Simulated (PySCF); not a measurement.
Gas-phase reaction: 2 S + C → CS2

Energies from PySCF, thermal terms from the rigid-rotor harmonic-oscillator model, ideal gas at 1 bar. Table values come from the NASA 1993 polynomials. † marks an energy on the PBE0/def2-TZVP geometry and frequencies. CCSD(T) freezes the core. Open shells (unrestricted): S (multiplicity 3, electronic degeneracy 9), C (multiplicity 3, electronic degeneracy 9); the rest are closed-shell singlets. Spin-orbit splitting is ignored; it lowers the true energy and changes the entropy of S, C. CCSD(T) isn't extrapolated to the basis-set limit; its ΔH°(298 K) is -1062.9 kJ in def2-SVP and -1107.7 kJ in def2-TZVPP. The harmonic model lacks anharmonicity and excited electronic states, which grow with temperature; levels with a mode under 35 cm⁻¹ are left out. Warning, large T1 diagnostic: CS2 (CCSD(T)/def2-SVP†).

ΔH° and ΔS° at 298 K: table -1154 kJ, -256 J/K; CCSD(T)/def2-SVP† -1063 kJ, -262 J/K; CCSD(T)/def2-TZVPP† -1108 kJ, -262 J/K; HF/def2-TZVP† -677 kJ, -262 J/K.

With the heat capacities included, give log10 K at 500, 800, 1600, 1800, 2000 K for each.


```
T (K)  table  CCSD(T)/def2-SVP†  CCSD(T)/def2-TZVPP†  HF/def2-TZVP†
-----  -----  -----------------  -------------------  -------------
500    107.0               97.3                102.0           57.0
800     61.7               55.5                 58.4           30.3
1600    23.7               20.6                 22.0            8.0
1800    19.5               16.7                 18.0            5.5
2000    16.1               13.6                 14.8            3.5
```
Ten kJ in ΔG° is worth 1.04 decades in K at 500 K and 0.26 at 2000 K. Holding ΔH° and ΔS° at their 298 K values would give 16.8 (table), 14.1 (CCSD(T)/def2-SVP†), 15.3 (CCSD(T)/def2-TZVPP†) at 2000 K.
